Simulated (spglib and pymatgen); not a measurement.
Simulated powder pattern, Co Kα, λ = 1.79026 Å (kinematic, ideal powder, no thermal factors, no anomalous dispersion; the 14 strongest lines at most, above 1 %, up to 2θ = 90°):

```csv
2θ (°),I/Imax (%)
36.96,66
37.92,84
40.68,100
44.45,38
54.45,35
54.98,34
62.02,23
65.33,24
67.63,23
72.82,17
75.05,25
81.07,20
87.10,17
87.54,17
```

**Question.** Pick the candidate that matches the pattern.
A) Sr4P2O, I4/mmm (No. 139), a = b = 4.8143 Å, c = 15.9954 Å, α = β = γ = 90.00°
B) SrVO3, Pm-3m (No. 221), a = b = c = 3.9009 Å, α = β = γ = 90.00°
C) Sr2Cu3O5, Cmmm (No. 65), a = 3.9136 Å, b = 19.3913 Å, c = 3.4750 Å, α = β = γ = 90.00°
D) SrHfO3, Pm-3m (No. 221), a = b = c = 4.1412 Å, α = β = γ = 90.00°

**Answer.** C, Sr2Cu3O5, Cmmm (No. 65), a = 3.9136 Å, b = 19.3913 Å, c = 3.4750 Å, α = β = γ = 90.00°

Other candidates: Sr4P2O, DFT-relaxed, Materials Project mp-8298; SrVO3, DFT-relaxed, Materials Project mp-18717; SrHfO3, DFT-relaxed, Materials Project mp-4551.

The structure is the DFT-relaxed one (GGA, GGA+U or r2SCAN) of Materials Project entry mp-552089. (spglib and pymatgen; tolerance 0.01 Å.)
